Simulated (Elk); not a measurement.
# MnI: energy against a fixed spin moment, part 2 of 2

Aim: the energy of MnI as a function of its total spin moment.

Elk 11.2.3 (patched build); LDA (Perdew-Wang); all-electron APW+lo, Dirac cores, scalar-relativistic bands.

So far, magnetization (μB): step 2 (unconstrained state) 4.01.

The structure was built from a prototype and need not be the compound's stable phase.

**3. Moment fixed at 3.608 μB**

Holding the total moment away from its free value maps the energy around and beyond the minimum.

A uniform field is adjusted until the total moment meets the target; the run goes on from the state before.

File elk.in:

```
tasks
  1

xctype
  3

rgkmax
  7.0

nempty
  14

swidth
  0.003

reducebf
  0.6

epsengy
  1e-05

maxscl
  120

lmaxi
  3

spinpol
  .true.

fsmtype
  1

momfix
  0.000000 0.000000 3.608000

taufsm
  0.005

sppath
  './'

avec
  0.00000000000 5.82917014649 5.82917014649
  5.82917014649 0.00000000000 5.82917014649
  5.82917014649 5.82917014649 0.00000000000

atoms
  2
  'Mn.in'
  1
  0.2500000000 0.2500000000 0.2500000000   0.000000 0.000000 -0.000675
  'I.in'
  1
  0.0000000000 0.0000000000 0.0000000000   0.000000 0.000000 0.000000

ngridk
  6 6 6
```

The run is started by

```bash
$ OMP_NUM_THREADS=2 elk
```

Numbers of over 12 decimals in the logs are rounded to 6 here.

Log:

```text
Warning(gndstate): core states of species 2 leak from the muffin-tin :   0.1992144059E-03

--- INFO.OUT ---
┌─────────────────────────┐
│ Elk code version 11.2.3 │
└─────────────────────────┘

All units are atomic (Hartree, Bohr, etc.)

┌──────────────────────────────────────────┐
│ Ground-state run resuming from STATE.OUT │
└──────────────────────────────────────────┘

Lattice vectors :
   0.000000000       5.829170146       5.829170146
   5.829170146       0.000000000       5.829170146
   5.829170146       5.829170146       0.000000000

Species : 1 (Mn)
 muffin-tin radius :    2.399140526
 atomic positions (lattice), magnetic fields (Cartesian) :
  1 :   0.00000000  0.00000000  0.00000000    0.00000000  0.00000000  0.00000000

Species : 2 (I)
 muffin-tin radius :    2.599068904
 atomic positions (lattice), magnetic fields (Cartesian) :
  1 :   0.75000000  0.75000000  0.75000000    0.00000000  0.00000000  0.00000000

Total number of atoms per unit cell :    2
Total muffin-tin volume :    131.3867569
 ratio of muffin-tin to unit cell volume :   0.3316663422

Spin treatment :
 spin-polarised
 global magnetic field (Cartesian) :    0.000000000       0.000000000       0.000000000
 collinear magnetisation in z-direction
 fixed spin moment (FSM) calculation, type :    1
  fixing total moment to (Cartesian) :
     0.000000000       0.000000000       3.608000000

Number of Bravais lattice symmetries :   48
Number of crystal symmetries         :   24
Crystal has no inversion symmetry
Complex Hermitian eigensolver will be used

k-point grid :      6     6     6
k-point offset :    0.000000000       0.000000000       0.000000000
k-point set is reduced with full crystal symmetry group
Total number of k-points :       22

Muffin-tin radius times maximum |G+k| :    7.000000000
 using average radius
Maximum |G+k| for APW functions       :    2.801003079
Maximum (1/2)|G+k|²                   :    3.922809123
Maximum |G| for potential and density :    12.00000000
Constant for pseudocharge density :    8
 order of it for each species :   15  15
 order of it for pair densities of each species (exact exchange by exxq0 0: 15) :    9  11
Radial integration step length :    1

G-vector grid sizes :     32    32    32
Number of G-vectors :    11575

Maximum angular momentum used for
 APW functions            :    8
 outer part of muffin-tin :    6

Number of empty states         :     28
Total number of valence states :     90
Total number of core states    :     46

Third-order local-orbitals added for an l without core states : T
Total number of local-orbitals :     38

Exchange-correlation functional :      3     0     0
 Perdew-Wang/Ceperley-Alder, Phys. Rev. B 45, 13244 (1992)
 gradient requirement :    0
 local density approximation (LDA)

Smearing type :    3
 Fermi-Dirac
Smearing width :   0.3000000000E-02
Effective electronic temperature (K) :    947.3250744

Mixing type :    1
 Adaptive linear mixing

Potential read in from STATE.OUT

┌──────────────────────────────┐
│ Self-consistent loop started │
└──────────────────────────────┘

[... earlier loops left out ...]

┌──────────────────┐
│ Loop number : 45 │
└──────────────────┘

Energies :
 Fermi                       :     0.172505
 sum of occupied eigenvalues :     -5010.9814465535
 electron kinetic            :      8707.5628423982
 core electron kinetic       :      8397.3887926025
 Coulomb                     :     -16751.327853608
 Coulomb potential           :     -13418.982749185
 nuclear-nuclear             :     -766.38467524700
 electron-nuclear            :     -18565.336414584
 Hartree                     :      2580.3932362234
 Madelung                    :     -10041.836479016
 xc potential                :     -299.43176838398
 xc effective B-field        :    -0.194264
 external B-field            :      0.000000
 exchange                    :     -218.80473805380
 correlation                 :     -7.201983
 electron entropic           :    -0.31122574134286E-02
 total energy                :     -8269.7748442351
 (external B-field energy excluded from total)

Density of states at Fermi energy :    108.2537355
 (states/Hartree/unit cell)

Estimated indirect band gap :   0.1008815540E-02
 from k-point 7 to k-point 20
Estimated direct band gap   :   0.1805298013E-02
 at k-point 15

Charges :
 core                        :    46.00000000
 valence                     :    32.00000000
 interstitial                :    3.251578571
 muffin-tins (core leakage)
  species : 1 (Mn)
   atom 1                    :    23.73630004     ( -0.3595400800E-05)
  species : 2 (I)
   atom 1                    :    51.01212139     (  0.1992144059E-03)
 total in muffin-tins        :    74.74842143
 total calculated charge     :    77.99959038
 total charge                :    78.00000000
 error                       :   0.4096228698E-03

Moments :
 interstitial                :   0.2032395400
 muffin-tins
  species : 1 (Mn)
   atom 1                    :    3.386176535
  species : 2 (I)
   atom 1                    :   0.1862737281E-01
 total in muffin-tins        :    3.404803908
 total moment                :    3.608043448

FSM global effective field   :   0.1787528496E-01

┌──────────────────────────────┐
│ Self-consistent loop stopped │
└──────────────────────────────┘

Warning : core states of species 2 leak from the muffin-tin :   0.1992144059E-03

Wrote STATE.OUT
```

Run time: 81 s. Hardware: 2 threads of Arm Neoverse V1, shared host; peak memory 0.11 GiB.

This step gave:

| Quantity | Value |
| --- | --- |
| magnetization | 3.608 μB |

It lies 159 meV a cell above the free run.

**4. Moment fixed at 2.706 μB**

Changes to elk.in since step 3:

```diff
@@ -34,3 +34,3 @@
 momfix
-  0.000000 0.000000 3.608000
+  0.000000 0.000000 2.706000
```

The run is started by

```bash
$ OMP_NUM_THREADS=2 elk
```

Log:

```text
Warning(gndstate): core states of species 2 leak from the muffin-tin :   0.1984610647E-03

--- INFO.OUT ---
┌─────────────────────────┐
│ Elk code version 11.2.3 │
└─────────────────────────┘

All units are atomic (Hartree, Bohr, etc.)

┌──────────────────────────────────────────┐
│ Ground-state run resuming from STATE.OUT │
└──────────────────────────────────────────┘

Lattice vectors :
   0.000000000       5.829170146       5.829170146
   5.829170146       0.000000000       5.829170146
   5.829170146       5.829170146       0.000000000
[...]
total charge                :    78.00000000
 error                       :   0.3600109455E-03

Moments :
 interstitial                :   0.1172825661
 muffin-tins
  species : 1 (Mn)
   atom 1                    :    2.615093962
  species : 2 (I)
   atom 1                    :  -0.2647596906E-01
 total in muffin-tins        :    2.588617993
 total moment                :    2.705900559

FSM global effective field   :   0.1735021947E-01

┌──────────────────────────────┐
│ Self-consistent loop stopped │
└──────────────────────────────┘

Warning : core states of species 2 leak from the muffin-tin :   0.1984610647E-03

Wrote STATE.OUT

[key lines of the parts left out:]
total energy                :     -8269.7583219167
```

Run time: 2.9 min. Hardware: 2 threads; peak memory 0.12 GiB.

This step gave:

* magnetization: 2.706 μB

It lies 608 meV a cell above the free run.

**5. Moment fixed at 5.413 μB**

Changes to elk.in since step 4:

```diff
@@ -34,3 +34,3 @@
 momfix
-  0.000000 0.000000 2.706000
+  0.000000 0.000000 5.413000
```

The run is started by

```bash
$ OMP_NUM_THREADS=2 elk
```

Log:

```text
Warning(gndstate): core states of species 2 leak from the muffin-tin :   0.2011364052E-03

--- INFO.OUT ---
┌─────────────────────────┐
│ Elk code version 11.2.3 │
└─────────────────────────┘

All units are atomic (Hartree, Bohr, etc.)

┌──────────────────────────────────────────┐
│ Ground-state run resuming from STATE.OUT │
└──────────────────────────────────────────┘

Lattice vectors :
   0.000000000       5.829170146       5.829170146
   5.829170146       0.000000000       5.829170146
   5.829170146       5.829170146       0.000000000
[...]
total charge                :    78.00000000
 error                       :   0.4155707652E-03

Moments :
 interstitial                :   0.8046972436
 muffin-tins
  species : 1 (Mn)
   atom 1                    :    4.382044675
  species : 2 (I)
   atom 1                    :   0.2261885546
 total in muffin-tins        :    4.608233230
 total moment                :    5.412930473

FSM global effective field   :  -0.4676793466E-01

┌──────────────────────────────┐
│ Self-consistent loop stopped │
└──────────────────────────────┘

Warning : core states of species 2 leak from the muffin-tin :   0.2011364052E-03

Wrote STATE.OUT

[key lines of the parts left out:]
total energy                :     -8269.7350395048
```

Elapsed: 87 s, on 2 threads; peak memory 0.1 GiB.

This step gave:

* magnetization: 5.413 μB

It lies 1242 meV a cell above the free run.

**6. Moment fixed at 1.804 μB**

Changes to elk.in since step 5:

```diff
@@ -34,3 +34,3 @@
 momfix
-  0.000000 0.000000 5.413000
+  0.000000 0.000000 1.804000
```

The run is started by

```bash
$ OMP_NUM_THREADS=2 elk
```

Log:

```text
Warning(gndstate): failed to reach self-consistency after 120 loops
Warning(gndstate): core states of species 2 leak from the muffin-tin :   0.1979807026E-03

--- INFO.OUT ---
┌─────────────────────────┐
│ Elk code version 11.2.3 │
└─────────────────────────┘

All units are atomic (Hartree, Bohr, etc.)

┌──────────────────────────────────────────┐
│ Ground-state run resuming from STATE.OUT │
└──────────────────────────────────────────┘

Lattice vectors :
   0.000000000       5.829170146       5.829170146
[...]
total charge                :    78.00000000
[...]
Moments :
 interstitial                :   0.6029431935E-01
 muffin-tins
  species : 1 (Mn)
   atom 1                    :    1.782143880
  species : 2 (I)
   atom 1                    :  -0.3767058104E-01
 total in muffin-tins        :    1.744473299
 total moment                :    1.804767618

FSM global effective field   :   0.1234974320E-01

┌──────────────────────────────┐
│ Self-consistent loop stopped │
└──────────────────────────────┘

Warning : core states of species 2 leak from the muffin-tin :   0.1979807026E-03

Wrote STATE.OUT

[key lines of the parts left out:]
total energy                :     -8269.7446874984
```

Run time: 3.9 min. Hardware: 2 threads; peak memory 0.12 GiB.

The run stopped without converging, so none of its numbers is a property of the system.

More loops from the saved state are the next try.

After 120 loops the RMS change of the potential stands at 2e-06 Ha, and it does not fall steadily.

**7. E(M)**

In all 7 moments were held (0, 0.902, 1.804, 2.706, 3.608, 4.51, 5.413 μB), each run going on from a saved state. The curve holds those that converged and the free run; sizes are given without sign.

The energy over the lowest by total spin moment:

| total spin moment (μB a cell) | energy over the lowest (meV a cell) |
| --- | --- |
| 2.71 | 608 |
| 3.61 | 159 |
| 4.01 | 0 |
| 4.51 | 303 |
| 5.41 | 1242 |

The slope dE/dM read from the holding field by total spin moment:

| total spin moment (μB a cell) | slope dE/dM read from the holding field (meV/μB) |
| --- | --- |
| 2.71 | -472 |
| 3.61 | -486 |
| 4.51 | 865 |
| 5.41 | 1273 |

**8. Results**

```
moment of the free run     : 4.01 μB a cell
moment of the lowest point : 4.01 μB a cell
```

In words: The curve is lowest at 4.01 μB a cell and has risen by 1242 meV at 5.41 μB. 3 of 7 held runs did not converge (1.804, 0.902, 0 μB), so the curve is unknown there and other minima can't be ruled out. The field's energy is not in the curve.

[Logs and program files are shortened in this print: banners, set-up blocks, solver, clock and traceback lines can be left out without a mark of their own.]

[Logs are printed without paths, hosts, clocks, repeated set-up lines and the standing remarks that a program may print on its own settings, such as how far it seeks lower states.]

[Hosts, paths, dates, database ids (printed as entryN), source tags and the programs' standing remarks are cut or masked in the printed files.]

[Where a cell is said to come from a database of computed structures, the database is the Materials Project.]
